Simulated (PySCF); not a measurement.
Isomers of C2H5B. Isolated molecules, 0 K electronic values unless said otherwise. One relaxed conformer stands for each flexible species; it need not be the lowest. Strings in code marks are SMILES.

The dipole moment from two functionals at the same geometries (PBE0-D4/def2-TZVP), both in PySCF: PBE-D3(BJ)/def2-TZVP and PBE0-D4/def2-TZVP. 

```
species      PBE-D3(BJ)/def2-TZVP (D)
-----------  ------------------------
`B1CC1`                          0.32
`[H]/B=C/C`                      0.09
`CB=C`                           1.68
```

**Question.** What does PBE0-D4/def2-TZVP give for each?

**Answer.** 
- `B1CC1`: 0.24
- `[H]/B=C/C`: 0.21
- `CB=C`: 1.76
Over these rows, drawn at random from the members with no instability flagged (it was tested for open shells, ions and some series alone), PBE minus PBE0-D4: mean -0.04 D, from -0.11 D to +0.08 D.
